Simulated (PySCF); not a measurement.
Metal–ligand bonds in Ti(OCH3)3–Y. Gas-phase values, no solvent. One relaxed conformer stands for each flexible species; it need not be the lowest. Multiplicities are imposed; where one is given, others were not computed. Strings in code marks are SMILES.

The LUMO from two functionals at the same geometries (TPSS-D3(BJ)/def2-SVP), both in PySCF: PBE-D3(BJ)/def2-TZVP and TPSSh-D3(BJ)/def2-TZVP. 

```json
[
 {"species": "Y = Cl ([Ti(OCH3)3(Cl)])", "PBE-D3(BJ)/def2-TZVP (eV)": "-2.26"},
 {"species": "Y = F", "PBE-D3(BJ)/def2-TZVP (eV)": "-1.97"},
 {"species": "Y = SH ([Ti(OCH3)3(SH)])", "PBE-D3(BJ)/def2-TZVP (eV)": "-2.22"}
]
```

**Question.** What does TPSSh-D3(BJ)/def2-TZVP give for each?

**Answer.** 
- Y = Cl ([Ti(OCH3)3(Cl)]): -1.87
- Y = F: -1.56
- Y = SH ([Ti(OCH3)3(SH)]): -1.81
Over these rows, drawn at random from the members with no instability flagged (it was tested for open shells, ions and some series alone), PBE minus TPSSh-D3(BJ): mean -0.41 eV, from -0.41 eV to -0.39 eV.
